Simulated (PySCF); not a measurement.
SMILES C(C)(C)C[SiH3] at its GFN2-xTB optimised geometry (Å):

```
17

C      1.3927    -0.0672     0.0000
C     -0.1326    -0.0672     0.0000
C     -0.6548    -0.8396    -1.2115
C     -0.6892     1.3582     0.0000
Si    -0.2362     2.4102     1.5186
H      1.7785     0.3941     0.9057
H      1.7744    -1.0847    -0.0557
H      1.7703     0.4877    -0.8568
H     -0.4796    -0.5763     0.9069
H     -0.3232    -0.3656    -2.1337
H     -1.7427    -0.8664    -1.2125
H     -0.2883    -1.8642    -1.2021
H     -0.3553     1.8642    -0.9093
H     -1.7785     1.3004    -0.0685
H     -0.4094     1.6141     2.7364
H     -1.1281     3.5714     1.5630
H      1.1471     2.8863     1.4421
```

Level of theory: PySCF with B3LYP/def2-SVP. Cells within 0.4 Å of a nucleus heavier than hydrogen are left out (blank, or x).

Map of the Laplacian of the electron density (e/bohr⁵), clipped to [-1.50, 1.50] on the plane z = 1.2 Å:

```
|22222222233322222222222222222|
|22222222232222222222222222222|
|22222222321122222333222222222|
|22222222222223322212322222222|
|22222222222289931002322222222|
|2222222222259x992112322222222|
|2222222222259x992223222222222|
|22222222222399942222222222222|
|22222222233223322222222222222|
|22222222233322222222222222222|
|22222222223333322222222222222|
|22222222222333322223332222222|
|22222222222333322333223222222|
|22222222222333333333123222222|
|22222222222333333333333222222|
|22222222222323333333332222222|
|22222222223312333233332222222|
|22222222222323332222222222222|
|22222222222233222222222222222|
|22222222222222222222222222222|
|22222222222222222222222222222|
|22222222222222222222222222222|
|22222222222222222222222222222|
|22222222222222222222222222222|
|22222222222222222222222222222|
|22222222222222222222222222222|
|22222222222222222222222222222|
|22222222222222222222222222222|
|22222222222222222222222222222|
```
Scale: ten equal steps from -0.573 (start of '0') to 1.50 (end of '9'), in the order '0123456789'; x runs from -4.00 to 4.00, y from -4.00 (bottom) to 4.00 (top).
